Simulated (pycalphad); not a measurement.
**Freezing of Sn-Zn alloys with rising Zn**

Computed with pycalphad from the COST 507 light-alloy database (1999), at 1 atm. These are 1990s assessments: newer ones move some temperatures and phases. Amounts are mole fractions of atoms.

Scheil-Gulliver runs (no diffusion in the solid, steps of 2 K) beside full equilibrium.

| alloy | liquidus (°C) | Scheil, half solid (°C) | Scheil, 80 % solid (°C) | Scheil, invariant end (°C) | liquid left at that end | equilibrium solidus (°C) |
|---|---|---|---|---|---|---|
| Sn-10.92Zn (wt.%) | ___ | at the invariant end | at the invariant end | 199 | ___ | 199 |
| Sn-17.14Zn (wt.%) | 265 | at the invariant end | at the invariant end | 199 | 0.84 | 199 |
| Sn-39.84Zn (wt.%) | 344 | at the invariant end | at the invariant end | 199 | 0.52 | 199 |

### Question
Complete the blanks.

### Answer

- Sn-10.92Zn (wt.%), liquidus (°C): 225
- Sn-10.92Zn (wt.%), liquid left at that end: 0.95
